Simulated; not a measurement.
A self-consistent single point of Li2SnF6 (P-31m, 9 atoms in the cell) with the unnamed code.

Level of theory: PBE0, default PAW files made with PBE (plane waves; the unnamed code).

```
Li2SnF6
1.0
    4.88153     0.00000     0.00000
   -2.44076     4.22752     0.00000
    0.00000     0.00000     4.51217
Li Sn F
2 1 6
Direct
  0.66667   0.33333   0.50000
  0.33333   0.66667   0.50000
  0.00000   0.00000   0.00000
  0.32909   0.32909   0.25503
  0.67091   0.67091   0.74497
  0.67091   0.00000   0.25503
  0.32909   0.00000   0.74497
  0.00000   0.67091   0.25503
  0.00000   0.32909   0.74497
```

Reference input (self-consistent single point, DFT, PBE0, plane waves, default PAW files made with PBE): basis.ecutwfc = 30.9 Ry; kpoints.mp_grid.grid = 4 4 4; hamiltonian.xc = pbe0; hamiltonian.pseudopotentials = {kind: paw} (the program's default PAW files); scf.occupations.method = fixed. This run's input differs from it in these lines:

Input for the unnamed code:
```diff
@@ -17,3 +17,3 @@
 basis:
-  ecutwfc: 30.9 Ry
+  ecutwfc: 24.6 Ry
 kpoints:
```

Output (repeated stretches shortened):

```
   [... inner SCF lines left out ...]
SCF 1 stopped early in 3 iterations: F = -11290.318162 eV  dr2 = 1.06e-3
Functional: x = 0.75 pbe(κ = 0.804, μ = 0.2195149727645171) + 0.25 exact, c = pbe(β = 0.06672455060314922)
Exchange kernel: α = 0.2500, full range, Wigner–Seitz truncation, v(0) = 11323.0029 eV·Å³, q-mesh 4×4×4, nearest image of the exchange supercell L = 18.05 Å, …
SCF 2 stopped early in 6 iterations: F = -11293.991752 eV  dr2 = 1.09e-6
hybrid outer 1: dexx = +2.697e-2 eV, tail = 9.93e-5 eV
   [... lines left out ...]
hybrid outer 2: dexx = +1.064e-6 eV, tail = 2.71e-8 eV, Δε = 7.07e-3 eV (about 1.73e-4 eV left of the loop's levels), ΔF = 1.60e-2 eV/Å (tail 1.88e-3)
Exchange kernel: α = 0.2500, full range, Wigner–Seitz truncation, v(0) = 11323.0029 eV·Å³, q-mesh 4×4×4, nearest image of the exchange supercell L = 18.05 Å, …
SCF 4 converged in 2 iterations: F = -11293.992303 eV  dr2 = 1.26e-10
hybrid outer 3: dexx = +5.600e-10 eV, tail = 3.24e-10 eV, Δε = 5.45e-5 eV (about 7.24e-6 eV left of the loop's levels), ΔF = 2.05e-4 eV/Å (tail 2.02e-4)
the search or the solves at the SCF's close seem to have found levels that the self-consistency loop had missed (the run counts 3) …
hybrid SCF converged: 3 outer / 13 inner (+3 warm-up), last move |dexx| = 5.60e-10 eV, tail = 3.24e-10 eV
Stability not checked (fock_operator)
Free energy (F): -11293.992303 eV
Frozen-core exchange: fock
Internal energy: -11293.992303 eV  (E = F + TS)
E sigma→0 (E₀):  -11293.992303 eV
Fermi energy:    0.144465 eV
--- Forces (eV/Å), atoms counted from 1 ---
   [... lines left out ...]
  atom   9  F      0.04860927    -0.08419372     0.08759200
--- Stress (GPa, compression-positive) ---
        2.875169       0.000000      -0.000000
        0.000000       2.875169       0.000000
       -0.000000       0.000000       3.109624
  P = ⅓ Tr σ = 2.9533 GPa (29.533 kbar)
  The stress holds the Pulay correction. Without it, at fixed plane waves, as pw.x and ABINIT print it: P = -12.3784 GPa
```

The run converged, with 16 iterations in all over 4 SCF loops. Against the reference run the free energy rises by 112 meV/atom, the pressure goes from 2.58 to 2.95 GPa, the largest force goes from 0.164 to 0.131 eV/Å and the gap on the mesh goes from 8.684 to 8.658 eV.

The starting cell comes from a database of computed structures (which also holds hypothetical and non-ambient phases and stackings), without a prior relaxation at this level. Its lattice was rescaled by a random factor within 2.5 % of one. The unnamed code's pressure includes its estimate of the finite-basis (Pulay) stress. Without the estimate this run gives -12.38 GPa. The cutoff lies below the one recommended for these files.

Cost on one core of a shared machine: roughly 50 s.
